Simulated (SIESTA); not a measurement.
How far to go with the SCF threshold: Si (R-3m, 2 atoms in the cell)

```
Si
1.0
    0.00000     2.70735     2.70735
    2.70735     0.00000     2.70735
    2.70735     2.70735     0.00000
Si
2
Direct
  0.00533   0.00533   0.00533
  0.25000   0.25000   0.25000
```

Method: GGA PBEsol, numerical atomic orbitals DZP, PseudoDojo PBEsol standard norm-conserving potentials (rewritten from UPF to PSML) in SIESTA.

Base settings: XC.functional = GGA; XC.authors = PBEsol; potentials = PseudoDojo PBEsol standard; PAO.BasisSize = DZP; PAO.EnergyShift = 0.01 Ry; MeshCutoff = 300 Ry; kgrid.MonkhorstPack = 8 8 8; OccupationFunction = FD; ElectronicTemperature = 116.05 K; MaxSCFIterations = 150.

In this ladder: SCF.DM.Tolerance = default; SCF.DM.Converge = false; SCF.H.Converge = false; SCF.FreeE.Converge = true.

The mesh stays at the base's, so the ladder's end is converged at best in this setting alone.

Only quantities that move along the ladder and can be compared are tabulated.

The starting cell has typed, rounded lattice constants, without a prior relaxation at this level. Its lattice was rescaled by up to half a per cent. One atom was moved a little off its site on purpose. Values carry the incompleteness of an atom-centred basis. Another mesh or the band path of this cell gives a smaller gap, so this value is not converged in the mesh.

| SCF.FreeE.Tolerance | free energy less the last step's (meV/atom) | pressure (GPa) | gap on the mesh (eV) |
|---|---|---|---|
| 1.0E-01 eV | 2.49 | 2.51 | 0.429 |
| 1.0E-02 eV | 2.49 | 2.51 | 0.429 |
| 1.0E-03 eV | 0.00 | 1.56 | 0.320 |
| 1.0E-04 eV | 0.00 | 1.56 | 0.320 |
| 1.0E-05 eV | 0.00 | 1.56 | 0.320 |
| 1.0E-06 eV | 0.00 | 1.58 | 0.318 |
| 1.0E-07 eV | 0.00 | 1.59 | 0.318 |
| 1.0E-08 eV | 0.00 | 1.59 | 0.318 |
| 1.0E-10 eV | 0.00 | 1.59 | 0.318 |
| 1.0E-12 eV | 0.00 | 1.59 | 0.318 |

Coarsest SCF.FreeE.Tolerance that holds the gap on the mesh within 0.01 eV of the last step, with all finer ones: 1.0E-03 eV; the step before is off by 0.11 eV.

Coarsest SCF.FreeE.Tolerance that holds the free energy within 1 meV/atom of the last step, with all finer ones: 1.0E-03 eV; the step before is off by 2.5 meV/atom.

Coarsest SCF.FreeE.Tolerance that holds the pressure within 0.1 GPa of the last step, with all finer ones: 1.0E-03 eV; the step before is off by 0.92 GPa.

Two neighbours can agree and both be off: 1.0E-01 eV and 1.0E-02 eV differ by 0.00 meV/atom in the free energy, yet lie about 2.5 meV/atom from the last step.
